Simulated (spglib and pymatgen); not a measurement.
Space group Pm-3m (No. 221); a = b = c = 4.5303 Å, α = β = γ = 90.00°

```
atom  site  symmetry       x       y       z
----  ----  --------  ------  ------  ------
Sc      3c    4/mm.m  0.0000  0.5000  0.5000
Sn      1a      m-3m  0.0000  0.0000  0.0000
C       1b      m-3m  0.5000  0.5000  0.5000
```

In a 2×2×2 supercell of the conventional cell, repeated periodically, the C atom at (0.5000, 0.5000, 0.5000) of the first cell is replaced by Y; no atom relaxes.

Give the symmetry of the changed crystal and its independent sites.

Cubic, point group m-3m (order 48, from 48), Pearson symbol cP40. (No energy is implied.) Sites in one of the equivalent settings:

Space group Pm-3m (No. 221); a = b = c = 9.0606 Å, α = β = γ = 90.00°

| atom | site | symmetry | x | y | z |
|---|---|---|---|---|---|
| Sc | 6e | 4m.m | 0.0000 | 0.0000 | 0.2500 |
| Sc | 12h | mm2.. | 0.0000 | 0.2500 | 0.5000 |
| Sc | 6f | 4m.m | 0.2500 | 0.5000 | 0.5000 |
| Sn | 8g | .3m | 0.2500 | 0.2500 | 0.2500 |
| Y | 1a | m-3m | 0.0000 | 0.0000 | 0.0000 |
| C | 3d | 4/mm.m | 0.0000 | 0.0000 | 0.5000 |
| C | 3c | 4/mm.m | 0.0000 | 0.5000 | 0.5000 |
| C | 1b | m-3m | 0.5000 | 0.5000 | 0.5000 |

The structure is the DFT-relaxed one (GGA, GGA+U or r2SCAN) of Materials Project entry mp-16297. By spglib and pymatgen, symprec 0.01 Å.
